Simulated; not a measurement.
Dissociation curve of BrF, singlet.

Method: the program with FIC MRCISD+Q on CASSCF(14,8)/cc-pVTZ, cores with 3d frozen.

**Question.** Relative to R = 1.75 Å, what are the energies at R = 1.38, 1.71, 2.38, 3.55 Å?

**Answer.** 97.0 kcal/mol at 1.38 Å, 1.0 kcal/mol at 1.71 Å, 35.6 kcal/mol at 2.38 Å, 54.5 kcal/mol at 3.55 Å.
